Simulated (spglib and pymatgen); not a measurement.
Space group R-3m, hexagonal axes (No. 166); a = b = 5.576 Å, c = 25.154 Å, α = β = 90.00°, γ = 120.00°

```tsv
atom	site	symmetry	x	y	z
K	6c	3m	0.0000	0.0000	0.3769
K	6c	3m	0.0000	0.0000	0.2086
Be	3a	-3m	0.0000	0.0000	0.0000
P	6c	3m	0.0000	0.0000	0.0790
```

Problem. Which reflections appear in the electron diffraction pattern down [111]?

Solution. one of each Friedel pair, out to 0.62 1/Å (kinematic intensities, thin crystal, no double diffraction; above 0.5 % of the strongest):

```csv
hkl,g (1/Å),d (Å),I (%)
0 1 -1,0.211,4.742,18
0 2 -2,0.422,2.371,0.8
3 -2 -1,0.549,1.820,2.6
3 -1 -2,0.554,1.806,0.9
3 -3 0,0.621,1.610,100
```

Coordinates from mp-9872 of the Materials Project (computed, not measured). By spglib and pymatgen, symprec 0.01 Å.
